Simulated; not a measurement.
Consider the adsorption energy of OH on slab B, per molecule. Reaction: 1/2 cell B + OH (gas) → 1/2 cell A. A negative value means that the right-hand side lies lower.

Cell A: a slab of Si3N4 (P6₃/m) cut along (0001), 54 atoms, hexagonal cell of 7.66 Å (50.9 Å²), symmetry P3 within 0.02 Å, 9.8 Å thick under 17 Å of vacuum, in-plane vectors held at the crystal's; planes from bottom to top: H6 | Si3N4 × 6 | H3O3, its two faces unlike (dipole correction applied); added, foreign or displaced atoms, above the top plane and below the bottom plane: three times H bound to 1 Si at 1.49 Å; three times H bound to 1 N at 1.02 Å; three times OH bound through O to 1 Si at 1.63 Å; partly filled levels (a metallic host or states in the gap) with PBE; against B it holds 2 OH more, on a cell with seven atoms a plane; spin state with PBE: parallel moments, net moment 3.0 μB a cell, k-point mesh 4×4×1.
```yaml
crystal:
  lattice:
    - [7.66390, 0.00000, 0.00000]
    - [-3.83195, 6.63714, 0.00000]
    - [0.00000, 0.00000, 26.92549]
  atoms:
    - { symbol: Si, position: [0.22687, 0.82190, 0.40793] }
    - { symbol: Si, position: [0.76407, 0.17188, 0.35403] }
    - { symbol: Si, position: [0.40781, 0.23593, 0.35403] }
    - { symbol: Si, position: [0.59503, 0.77313, 0.40793] }
    - { symbol: Si, position: [0.17810, 0.40497, 0.40793] }
    - { symbol: Si, position: [0.82812, 0.59219, 0.35403] }
    - { symbol: N, position: [0.33333, 0.66667, 0.40323] }
    - { symbol: N, position: [0.66667, 0.33333, 0.34797] }
    - { symbol: N, position: [0.96587, 0.66597, 0.40922] }
    - { symbol: N, position: [0.02307, 0.32293, 0.35618] }
    - { symbol: N, position: [0.29986, 0.97693, 0.35618] }
    - { symbol: N, position: [0.70011, 0.03413, 0.40922] }
    - { symbol: N, position: [0.33403, 0.29989, 0.40922] }
    - { symbol: N, position: [0.67707, 0.70014, 0.35618] }
    - { symbol: Si, position: [0.22500, 0.82041, 0.51755] }
    - { symbol: Si, position: [0.77390, 0.17934, 0.46301] }
    - { symbol: Si, position: [0.40544, 0.22610, 0.46301] }
    - { symbol: Si, position: [0.59541, 0.77500, 0.51755] }
    - { symbol: Si, position: [0.17959, 0.40459, 0.51755] }
    - { symbol: Si, position: [0.82066, 0.59456, 0.46301] }
    - { symbol: N, position: [0.33333, 0.66667, 0.51760] }
    - { symbol: N, position: [0.66667, 0.33333, 0.46273] }
    - { symbol: N, position: [0.96325, 0.66604, 0.51714] }
    - { symbol: N, position: [0.03652, 0.33178, 0.46289] }
    - { symbol: N, position: [0.29526, 0.96348, 0.46289] }
    - { symbol: N, position: [0.70279, 0.03675, 0.51714] }
    - { symbol: N, position: [0.33396, 0.29721, 0.51714] }
    - { symbol: N, position: [0.66822, 0.70474, 0.46289] }
    - { symbol: Si, position: [0.23931, 0.82920, 0.62872] }
    - { symbol: Si, position: [0.77005, 0.17485, 0.57296] }
    - { symbol: Si, position: [0.40481, 0.22995, 0.57296] }
    - { symbol: Si, position: [0.58989, 0.76069, 0.62872] }
    - { symbol: Si, position: [0.17080, 0.41011, 0.62872] }
    - { symbol: Si, position: [0.82515, 0.59519, 0.57296] }
    - { symbol: N, position: [0.33333, 0.66667, 0.63174] }
    - { symbol: N, position: [0.66667, 0.33333, 0.57748] }
    - { symbol: N, position: [0.98064, 0.69355, 0.62338] }
    - { symbol: N, position: [0.03285, 0.33358, 0.57168] }
    - { symbol: N, position: [0.30073, 0.96715, 0.57168] }
    - { symbol: N, position: [0.71291, 0.01936, 0.62338] }
    - { symbol: N, position: [0.30645, 0.28709, 0.62338] }
    - { symbol: N, position: [0.66642, 0.69927, 0.57168] }
    - { symbol: H, position: [0.69782, 0.03284, 0.31059] }
    - { symbol: H, position: [0.33501, 0.30218, 0.31059] }
    - { symbol: H, position: [0.96716, 0.66499, 0.31059] }
    - { symbol: H, position: [0.09230, 0.39971, 0.32464] }
    - { symbol: H, position: [0.30742, 0.90770, 0.32464] }
    - { symbol: H, position: [0.60029, 0.69258, 0.32464] }
    - { symbol: O, position: [0.32911, 0.98272, 0.67563] }
    - { symbol: H, position: [0.31822, 0.10484, 0.67156] }
    - { symbol: O, position: [0.65360, 0.67089, 0.67563] }
    - { symbol: H, position: [0.78662, 0.68178, 0.67156] }
    - { symbol: O, position: [0.01728, 0.34640, 0.67563] }
    - { symbol: H, position: [0.89516, 0.21338, 0.67156] }
```

Cell B: a slab of Si3N4 (P6₃/m) cut along (0001), 50 atoms, hexagonal cell of 7.66 Å (50.9 Å²), symmetry P1 within 0.02 Å, 9.9 Å thick under 17 Å of vacuum, in-plane vectors held at the crystal's; planes from bottom to top: H6 | Si3N4 × 6 | HO, its two faces unlike (dipole correction applied); added, foreign or displaced atoms, above the top plane and below the bottom plane: three times H bound to 1 Si at 1.49 Å; three times H bound to 1 N at 1.02 Å; OH bound through O to 1 Si at 1.62 Å; partly filled levels (a metallic host or states in the gap) with PBE; spin state with PBE: net moment 0.8 μB a cell, k-point mesh 4×4×1.
```xyz
50
Lattice="7.6639 0.0000 0.0000 -3.8320 6.6371 0.0000 0.0000 0.0000 26.9255" Properties=species:S:1:pos:R:3 pbc="T T T"
Si    -1.4055     5.4079    10.9509
Si     5.1988     1.0923     9.4886
Si     2.2286     1.5188     9.4972
Si     1.6012     5.0841    10.9208
Si    -0.1817     2.6411    10.9177
Si     4.0880     3.8840     9.4894
N      0.0047     4.3775    10.8009
N      3.8376     2.1668     9.3284
N      4.8561     4.3713    10.9787
N     -1.0535     2.0891     9.5287
N     -1.4388     6.4378     9.5572
N      5.2390     0.1791    10.9762
N      1.4129     1.9390    10.9816
N      2.5160     4.6030     9.5331
Si    -1.4432     5.4003    13.9161
Si     5.2443     1.1416    12.4304
Si     2.2376     1.4454    12.4396
Si     1.6022     5.1081    13.8454
Si    -0.1686     2.6451    13.8359
Si     4.0162     3.8974    12.4295
N      0.0038     4.3886    13.8861
N      3.8301     2.1615    12.4138
N      4.7986     4.3960    13.8909
N     -1.0022     2.1704    12.3899
N     -1.4180     6.3421    12.4328
N      5.3025     0.2074    13.8947
N      1.4006     1.8902    13.8957
N      2.4201     4.6168    12.3941
Si    -1.5090     5.4222    16.9254
Si     5.2586     1.1333    15.4291
Si     2.2300     1.4432    15.4239
Si     1.4257     5.2383    16.5980
Si     0.0219     2.7628    16.5606
Si     4.0274     3.8840    15.4118
N     -0.0135     4.3970    17.0606
N      3.8351     2.1498    15.4089
N      4.8157     4.4046    16.7960
N     -1.0391     2.2502    15.3165
N     -1.4050     6.3377    15.3869
N      5.3393     0.2011    16.8256
N      1.4025     1.9556    16.8153
N      2.3818     4.5560    15.3301
H      5.2147     0.1656     8.3214
H      1.4170     1.9584     8.3272
H      4.8786     4.3643     8.3214
H     -0.8113     2.5800     8.6703
H     -1.1078     5.9767     8.7118
H      1.9691     4.5652     8.6752
O     -1.4650     6.4055    18.2128
H     -1.8290     7.3073    18.0354
```

Reference: an isolated OH molecule (doublet) in a box of 11 × 11 × 13 Å.

Computed with an electronic-structure code (plane waves, PAW), the program's default PAW set, cutoff 420 eV, 500 eV for r2SCAN. The structures are at rest with PBE, within the held lattices; other levels are single points on them. HSE06 runs on coarser k-point meshes, mended by the PBE difference between the two meshes. Neutral cells; Fermi-Dirac smearing of at most 0.05 eV in the solids, energies taken to zero width. The lattices are those relaxed with PBE, so at other levels the solids can be strained, which adds to the spread. Larger cells are relaxed on a coarser mesh till forces fall under 0.03 eV/Å, which some starts already meet. A dispersion term (D3(BJ), or D4 for r2SCAN) was computed beside these levels and is taken off wherever the name lacks it. Static lattices, no vibrational contributions. Cells are local rest points, mostly with their start's symmetry. No search over spin orders was made beyond those shown. No correction for cell size. The state moves with the level: B has a net moment of 1.0 μB with r2SCAN and 0.8 μB with PBE. The state moves with the level: B is free of partly filled levels with HSE06 but metallic or partly filled with PBE; B has a net moment of 1.0 μB with HSE06 and 0.8 μB with PBE.

**Question.** Estimate the value that r2SCAN returns for this input.

**Answer.** -4.28 eV, for 1/2 cell B + OH (gas) → 1/2 cell A.

**Question.** How does the value move with the functional?

**Answer.** 
```json
[
 {"Method": "PBE", "value (eV)": "-4.03", "less r2SCAN": "0.25"},
 {"Method": "HSE06", "value (eV)": "-4.12", "less r2SCAN": "0.16"}
]
```

The levels shown span 0.25 eV, from r2SCAN (-4.28) to PBE (-4.03).

The program is a first-principles code.
